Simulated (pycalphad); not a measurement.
Source of the numbers: pycalphad with the COST 507 light-alloy database (1999); pressure 1 atm. These are 1990s assessments: newer ones move some temperatures and phases. Amounts are mole fractions of atoms. Diffusion is slow at the low end, where real alloys seldom reach equilibrium.

### Question
Give the equilibrium state of Cu-0.15Fe (at.%) at 730 K.

### Answer
FCC_A1, fraction 0.999, with 0.03 Fe at.%; BCC_A2, fraction 0.001, with 99.95 Fe at.%.

FCC_A1 is fcc; BCC_A2 is bcc.
